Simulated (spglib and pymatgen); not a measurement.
Simulated powder pattern, Fe Kα, λ = 1.93735 Å (kinematic, ideal powder, no thermal factors, no anomalous dispersion; the 14 strongest lines at most, above 1 %, up to 2θ = 90°):

```
2θ (°)  I/Imax (%)
------  ----------
34.49           73
35.39           34
36.25           87
36.86           88
38.84           65
41.26           19
47.23           11
54.39           17
61.19          100
62.52           39
66.93           44
71.57           17
73.24           68
73.62           12
```

**Question.** Which structure gives this pattern?
A. ZnS, P6₃mc (No. 186), a = b = 3.8058 Å, c = 6.2380 Å, α = β = 90.00°, γ = 120.00°
B. ZnS, F-43m (No. 216), a = b = c = 5.3874 Å, α = β = γ = 90.00°
C. ZnS, P3m1 (No. 156), a = b = 3.8063 Å, c = 24.9110 Å, α = β = 90.00°, γ = 120.00°
D. ZnS, P6₃mc (No. 186), a = b = 3.8089 Å, c = 12.4526 Å, α = β = 90.00°, γ = 120.00°

**Answer.** C, ZnS, P3m1 (No. 156), a = b = 3.8063 Å, c = 24.9110 Å, α = β = 90.00°, γ = 120.00°

Other candidates: ZnS, DFT-relaxed, Materials Project mp-10695; ZnS, DFT-relaxed, Materials Project mp-560588; ZnS, DFT-relaxed, Materials Project mp-10281.

Coordinates from mp-556005 of the Materials Project (computed, not measured). (spglib and pymatgen; tolerance 0.01 Å.)
